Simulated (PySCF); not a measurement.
Al(H)2(iPr) (C₃H₉Al), SMILES C[CH](C)[AlH2]. Geometry: ωB97X-D3(BJ)/def2-SVP. The structure was generated by enumeration; whether it is a known compound was not checked.

**Question.** Give the equilibrium geometry at ωB97X-D3(BJ)/def2-SVP (PySCF confirms it by a frequency run) as bond lengths and angles, and its point group. (Estimate from the structure and the level; the computed values follow.)

**Answer.** point group Cs.
Atoms: Al1 H2 H3 C4 C5 C6 H7 H8 H9 H10 H11 H12 H13. Bonded distances (Å): Al1–H2 1.592, Al1–H3 1.592, Al1–C4 1.970, C4–C5 1.537, C4–C6 1.537, C4–H7 1.112, C5–H8 1.105, C5–H9 1.104, C5–H10 1.103, C6–H11 1.103, C6–H12 1.105, C6–H13 1.104. Angles (°): H2–Al1–H3 119.3, H2–Al1–C4 120.3, H3–Al1–C4 120.3, Al1–C4–C5 113.2, Al1–C4–C6 113.2, Al1–C4–H7 103.5, C5–C4–C6 111.7, C5–C4–H7 107.3, C6–C4–H7 107.3, C4–C5–H8 111.6, C4–C5–H9 111.5, C4–C5–H10 112.2, H8–C5–H9 106.8, H8–C5–H10 107.5, H9–C5–H10 107.1, C4–C6–H11 112.2, C4–C6–H12 111.6, C4–C6–H13 111.5, H11–C6–H12 107.5, H11–C6–H13 107.1, H12–C6–H13 106.8.
Charge 0, spin multiplicity 1.
